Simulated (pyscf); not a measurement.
Structures and frequencies: ωB97X-D3(BJ)/def2-SVP in PySCF.

H₃C–CH(CH₃)–In(Cl)–Cl + hydrogen chloride (HCl) -> propane (H₃C–CH₂–CH₃) + Cl–In(Cl)–Cl
Surface: singlet. Broken: C–In, Cl–H. Formed: C–H, Cl–In. Give ΔE‡ and ΔE from PBE0-D3(BJ)/def2-TZVP, relative to the separated reactants.

ΔE‡ = 10.2 kcal/mol, ΔE = -28.3 kcal/mol. ωB97M-D3(BJ)/def2-TZVP gives 13.9 kcal/mol and -29.4 kcal/mol. Zero-point energy shifts the barrier by -0.2 kcal/mol. It is a four-centre exchange, with an imaginary mode of 1222i cm⁻¹. On the reactant side the descent ends in an adduct with a Cl–In contact (not fully relaxed), 9.3 kcal/mol under the separated species and 20.2 kcal/mol under the saddle at ωB97X-D3(BJ)/def2-TZVP. On the product side the descent ends in a complex, 8.0 kcal/mol under the separated species and 48.8 kcal/mol under the saddle at ωB97X-D3(BJ)/def2-TZVP. What is counted as formed (Cl–In) is already present as a longer contact in the reactant adduct; forming that adduct is a step of its own. At the saddle there is also a short H–In contact that neither side keeps. At ωB97X-D3(BJ)/def2-TZVP the barrier from the zero used here is 10.9 kcal/mol. One saddle was located; it need not be the lowest between these sides. Elements past Kr carry the def2 core potentials, without spin-orbit coupling.
